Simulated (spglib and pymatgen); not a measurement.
## Fe3PH6PbSO14 structure problem

Space group R3m, hexagonal axes (No. 160); a = b = 7.386 Å, c = 17.068 Å, α = β = 90.00°, γ = 120.00°

| atom | site | symmetry | x | y | z |
|---|---|---|---|---|---|
| Fe | 9b | .m | 0.3273 | 0.1636 | 0.1712 |
| H | 9b | .m | 0.0637 | 0.5319 | 0.2258 |
| H | 9b | .m | 0.2022 | 0.4045 | 0.1116 |
| P | 3a | 3m | 0.0000 | 0.0000 | 0.3144 |
| Pb | 3a | 3m | 0.0000 | 0.0000 | 0.9983 |
| S | 3a | 3m | 0.0000 | 0.0000 | 0.6927 |
| O | 3a | 3m | 0.0000 | 0.0000 | 0.6061 |
| O | 3a | 3m | 0.0000 | 0.0000 | 0.4046 |
| O | 9b | .m | 0.4461 | 0.2230 | 0.0554 |
| O | 9b | .m | 0.2290 | 0.1145 | 0.2819 |
| O | 9b | .m | 0.5404 | 0.0809 | 0.2049 |
| O | 9b | .m | 0.1284 | 0.2569 | 0.1317 |

Primitive lattice vectors (Å):
```
 3.6928   2.1321   5.6893
-3.6928   2.1321   5.6893
 0.0000  -4.2641   5.6893
```

Question: Compute the reciprocal basis b1, b2, b3 (a_i·b_j = 2π δ_ij).

Answer: rows in 1/Å:
```
 0.8507   0.4912   0.3681
-0.8507   0.4912   0.3681
 0.0000  -0.9823   0.3681
```

Zone volume 0.9229 Å⁻³.

Question: Reduce the Γ-centred 4×4×4 Monkhorst–Pack mesh by symmetry and time reversal: how many points are left?

Answer: 13 of 64.

Question: Which high-symmetry points and path would a band plot use?

Answer: One answer among several that fit: the path of Hinuma et al. (seekpath, lattice type hR1): Γ–T, T–H_2, H_0–L, L–Γ, Γ–S_0, S_2–F, F–Γ.

```csv
point,k1,k2,k3
Γ,0.0000,0.0000,0.0000
T,0.5000,0.5000,0.5000
H_2,0.7397,0.2603,0.5000
H_0,0.5000,-0.2603,0.2603
L,0.5000,0.0000,0.0000
S_0,0.3801,-0.3801,0.0000
S_2,0.6199,0.0000,0.3801
F,0.5000,0.0000,0.5000
```

Structure: Materials Project mp-735523, relaxed with DFT. Worked out with spglib and pymatgen to 0.01 Å.
